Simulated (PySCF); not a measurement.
Gas-phase reaction: 4 GeH2 + Br2 → Ge3H8 + GeBr2

Energies from PySCF, thermal terms from the rigid-rotor harmonic-oscillator model, ideal gas at 1 bar. † marks an energy on the PBE0/def2-TZVP geometry and frequencies; other levels use their own. 6-31G* has spherical d functions here. All species are closed-shell singlets. Br, Ge: all electrons, no relativistic terms. GeH2: computed as isolated molecules; such fragments, hydroxides, amides, oligomers or adducts are transient or little studied in the gas.

PBE/def2-SVP gives ΔH°(298 K) = -912 kJ.

### Question
What do HF/6-31G*, PBE0/def2-QZVP†, r2SCAN/def2-TZVP† give?

### Answer
HF/6-31G*: -822 kJ; PBE0/def2-QZVP†: -923 kJ; r2SCAN/def2-TZVP†: -968 kJ. For scale, ΔH°(298 K) is -912 kJ at this level, -884 kJ at ωB97M-V/def2-TZVP†, and runs from -1030 to -796 kJ over the 18 levels computed († marks an energy on the PBE0/def2-TZVP geometry).
